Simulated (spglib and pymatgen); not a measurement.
Total pair distribution g(r) of the ideal crystal, all pairs weighted alike, broadened by a Gaussian of σ = 0.08 Å:

```tsv
r (Å)	g(r)
2.1	0.00
2.2	0.08
2.3	0.96
2.4	3.43
2.5	4.08
2.6	1.93
2.7	1.28
2.8	1.33
2.9	0.79
3.0	0.14
3.1	0.06
3.2	0.48
3.3	1.36
3.4	1.75
3.5	1.14
3.6	0.87
3.7	1.02
3.8	0.63
3.9	0.66
4.0	0.78
4.1	0.68
4.2	0.60
4.3	0.91
4.4	2.07
4.5	1.52
4.6	0.80
4.7	1.36
4.8	1.24
4.9	1.26
5.0	1.20
5.1	0.84
5.2	0.29
5.3	0.14
5.4	0.50
5.5	0.88
5.6	0.93
5.7	1.04
5.8	0.95
5.9	1.30
6.0	1.12
```

Question: To which candidate does the pair distribution belong?
A. K(Mo3S4)2, R-3, hexagonal axes (No. 148), a = b = 9.3193 Å, c = 11.7315 Å, α = β = 90.00°, γ = 120.00°
B. K(MoS)3, P6₃/m (No. 176), a = b = 9.5916 Å, c = 4.4762 Å, α = β = 90.00°, γ = 120.00°
C. K2MnS2, Ibam (No. 72), a = 6.8728 Å, b = 12.6530 Å, c = 6.2685 Å, α = β = γ = 90.00°
D. Al(MoS2)4, R3m, hexagonal axes (No. 160), a = b = 6.9796 Å, c = 16.8325 Å, α = β = 90.00°, γ = 120.00°

Answer: A, K(Mo3S4)2, R-3, hexagonal axes (No. 148), a = b = 9.3193 Å, c = 11.7315 Å, α = β = 90.00°, γ = 120.00°

Other candidates: K(MoS)3, DFT-relaxed, Materials Project mp-1103996; Al(MoS2)4, DFT-relaxed, Materials Project mp-554868; K2MnS2, DFT-relaxed, Materials Project mp-8713.

Structure: Materials Project mp-1103534, relaxed with DFT. Analysis: spglib and pymatgen, 0.01 Å.
